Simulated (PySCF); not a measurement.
Gas-phase reaction: SiHI3 + SiH3I = 4 H + 2 SiI2

Method: PySCF energies plus ideal-gas RRHO corrections (1 bar). 'Table' is the NASA 1993 thermochemical table (part measured, part estimated). † marks an energy on the PBE0/def2-TZVP geometry and frequencies. MP2 and CCSD(T) freeze the core. Open shells (unrestricted): H (multiplicity 2); the rest are closed-shell singlets. I: scalar-relativistic def2 core potential, no spin-orbit coupling. MP2 isn't extrapolated to the basis-set limit; its ΔH°(298 K) is 1076.1 kJ in def2-SVP and 1123.3 kJ in def2-TZVPP. CCSD(T) isn't extrapolated to the basis-set limit; its ΔH°(298 K) is 1092.3 kJ in def2-SVP and 1143.6 kJ in def2-TZVPP. The harmonic model lacks anharmonicity and excited electronic states, which grow with temperature; levels with a mode under 35 cm⁻¹ are left out. Soft modes under 120 cm⁻¹ make the harmonic entropy rough for SiHI3, SiI2. The table's entry may be an old estimate for SiHI3, SiH3I, SiI2 (not checked at source).

ΔH° and ΔS° at 298 K: table 1133 kJ, 455 J/K; BLYP/def2-TZVP† 1063 kJ, 455 J/K; CCSD(T)/def2-TZVPP† 1144 kJ, 455 J/K; HF/def2-TZVP† 971 kJ, 455 J/K; MP2/def2-SVP† 1076 kJ, 455 J/K.

Task: With the heat capacities included, give log10 K at 1000, 1200, 1400, 1600, 2500 K for each.

Result: 
```
T (K)  table  BLYP/def2-TZVP†  CCSD(T)/def2-TZVPP†  HF/def2-TZVP†  MP2/def2-SVP†
-----  -----  ---------------  -------------------  -------------  -------------
1000   -34.5            -30.7                -35.0          -26.0          -31.5
1200   -24.4            -21.3                -24.9          -17.4          -21.9
1400   -17.3            -14.6                -17.6          -11.2          -15.1
1600   -11.9             -9.6                -12.2           -6.6          -10.0
2500     1.6              3.1                  1.4            5.0            2.8
```
Ten kJ in ΔG° is worth 0.52 decades in K at 1000 K and 0.21 at 2500 K. Holding ΔH° and ΔS° at their 298 K values would give 0.1 (table), 1.6 (BLYP/def2-TZVP†), -0.1 (CCSD(T)/def2-TZVPP†) at 2500 K.
